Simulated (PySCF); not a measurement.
Ligands exchanged one at a time, Al H-SiH3. Isolated molecules, 0 K electronic values unless said otherwise. Strings in code marks are SMILES.

The numbers are results of B3LYP-D3(BJ)/def2-TZVP (PySCF 2.14.0), not measurements. B3LYP has the VWN-RPA correlation part, as in Gaussian. Delta-SCF ions had no search for a lower state. 

```tsv
species	vertical ionisation energy (Delta-SCF) (eV)	HOMO–LUMO gap (eV)
0 of 3 H replaced by SiH3 (`[AlH3]`)	(withheld)	6.43
1 of 3 H replaced by SiH3 (`[AlH2][SiH3]`)	9.71	5.12
2 of 3 H replaced by SiH3 (`[SiH3][AlH][SiH3]`)	9.07	(withheld)
3 of 3 H replaced by SiH3	8.95	4.34
```

Task: Fill in the missing entries.

Result: 
- 0 of 3 H replaced by SiH3 (`[AlH3]`), vertical ionisation energy (Delta-SCF) (eV): 11.21
- 2 of 3 H replaced by SiH3 (`[SiH3][AlH][SiH3]`), HOMO–LUMO gap (eV): 4.51
